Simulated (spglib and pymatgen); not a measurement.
```
K2Mn3S4
1.0
    7.27137     0.00000     0.00000
    0.00000     5.98953     0.00000
   -4.19312     0.00000    10.22796
K Mn S
4 6 8
Direct
  0.50000   0.49530   0.75000
  0.50000   0.50470   0.25000
  0.50000   0.00000   0.50000
  0.50000   0.00000   0.00000
  0.99906   0.25006   0.53023
  0.00094   0.74994   0.46977
  0.00094   0.25006   0.96977
  0.99906   0.74994   0.03023
  0.00000   0.24894   0.25000
  0.00000   0.75106   0.75000
  0.21148   0.53388   0.93734
  0.78852   0.46612   0.06266
  0.78852   0.53388   0.56266
  0.21148   0.46612   0.43734
  0.21131   0.03177   0.16830
  0.78869   0.96823   0.83170
  0.78869   0.03177   0.33170
  0.21131   0.96823   0.66830
```

Compute the reciprocal basis b1, b2, b3 (a_i·b_j = 2π δ_ij).

rows in 1/Å:
```
0.8641  0.0000  0.3543
0.0000  1.0490  0.0000
0.0000  0.0000  0.6143
```

Zone volume 0.5569 Å⁻³.

How many irreducible k-points remain of a Γ-centred 4×4×3 mesh, with time reversal?

21 of 48.

Structure: Materials Project mp-29861, relaxed with DFT. By spglib and pymatgen, symprec 0.01 Å.
